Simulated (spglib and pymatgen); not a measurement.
## HoRh₂: a form to analyse

Consider the following.

```yaml
crystal:
  lattice:
    - [0.00000, 3.73576, 3.73576]
    - [3.73576, 0.00000, 3.73576]
    - [3.73576, 3.73576, 0.00000]
  atoms:
    - { symbol: Ho, position: [0.25000, 0.25000, 0.25000] }
    - { symbol: Ho, position: [0.00000, 0.00000, 0.00000] }
    - { symbol: Rh, position: [0.62500, 0.62500, 0.12500] }
    - { symbol: Rh, position: [0.62500, 0.12500, 0.62500] }
    - { symbol: Rh, position: [0.62500, 0.62500, 0.62500] }
    - { symbol: Rh, position: [0.12500, 0.62500, 0.62500] }
```

Problem. Reduce this cell to its standard setting and name the space group.

Solution. Cubic, point group m-3m, Pearson symbol cF24, cubic Laves (MgCu2 type) structure; the primitive cell holds 6 atoms. Sites, in one of the equivalent choices of origin:

Space group Fd-3m, origin choice 1 (No. 227); a = b = c = 7.4715 Å, α = β = γ = 90.00°

| atom | site | symmetry | x | y | z |
|---|---|---|---|---|---|
| Ho | 8b | -43m | 0.5000 | 0.5000 | 0.5000 |
| Rh | 16c | .-3m | 0.1250 | 0.1250 | 0.1250 |

Structure: Materials Project mp-546, relaxed with DFT. By spglib and pymatgen, symprec 0.01 Å.
